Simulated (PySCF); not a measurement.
Gas-phase reaction: 2 Al(CH3)2F → 2 AlH + CH2F2 + C3H8

Method: PySCF energies plus ideal-gas RRHO corrections (1 bar). † marks an energy on the PBE0/def2-TZVP geometry and frequencies; other levels use their own. CCSD(T) freezes the core. 6-31G* has spherical d functions here. All species are closed-shell singlets. B3LYP is the form with VWN-RPA correlation. Methyl groups turn as free rotors in Al(CH3)2F. Al(CH3)2F: computed as isolated molecules; such fragments, hydroxides, amides, oligomers or adducts are transient or little studied in the gas. CCSD(T) isn't extrapolated to the basis-set limit; its ΔH°(298 K) is 772.1 kJ in def2-SVP and 832.4 kJ in def2-TZVPP. The harmonic model lacks anharmonicity and excited electronic states, which grow with temperature; levels with a mode under 35 cm⁻¹ are left out. Internal rotation in C3H8 is treated as a harmonic vibration of one conformer, which makes the entropy rough.

ΔH° and ΔS° at 298 K: B3LYP/6-31G* 783 kJ, 227 J/K; B3LYP/def2-TZVP† 820 kJ, 224 J/K; BLYP/def2-TZVP† 802 kJ, 224 J/K; CCSD(T)/def2-TZVPP† 832 kJ, 224 J/K.

With the heat capacities included, give log10 K (1 bar) at 500, 600, 800, 1000, 2500 K from B3LYP/6-31G*, B3LYP/def2-TZVP†, BLYP/def2-TZVP†, CCSD(T)/def2-TZVPP†.


| T (K) | B3LYP/6-31G* | B3LYP/def2-TZVP† | BLYP/def2-TZVP† | CCSD(T)/def2-TZVPP† |
|---|---|---|---|---|
| 500 | -70.0 | -74.1 | -72.3 | -75.4 |
| 600 | -56.5 | -59.9 | -58.4 | -61.0 |
| 800 | -39.6 | -42.2 | -41.1 | -43.0 |
| 1000 | -29.5 | -31.7 | -30.7 | -32.3 |
| 2500 | -5.4 | -6.4 | -6.1 | -6.7 |
